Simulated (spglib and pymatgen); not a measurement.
Space group Pnma (No. 62); a = 5.9353 Å, b = 3.4541 Å, c = 6.6335 Å, α = 90.00°, β = 90.00°, γ = 90.00°

```tsv
atom	site	symmetry	x	y	z
Mn	4c	.m.	0.0269	0.7500	0.3315
Co	4c	.m.	0.3588	0.2500	0.4342
P	4c	.m.	0.2312	0.2500	0.1251
```

All Co atoms are moved by 0.15 Å along [110], the rest is kept.

What space group results, and how do the sites split?

Monoclinic, point group m (order 2, from 8), Pearson symbol mP12. (No energy is implied.) Sites in one of the equivalent settings:

Space group Pc (No. 7); a = 3.454 Å, b = 6.633 Å, c = 5.935 Å, α = 90.00°, β = 90.00°, γ = 90.00°

```tsv
atom	site	symmetry	x	y	z
Mn	2a	1	0.2500	0.0815	0.9731
Mn	2a	1	0.7500	0.4185	0.0269
Co	2a	1	0.7282	0.1842	0.6193
Co	2a	1	0.2282	0.3158	0.3370
P	2a	1	0.7500	0.1249	0.2688
P	2a	1	0.2500	0.6249	0.2312
```

The structure is the DFT-relaxed one (GGA, GGA+U or r2SCAN) of Materials Project entry mp-20249. (spglib and pymatgen; tolerance 0.01 Å.)
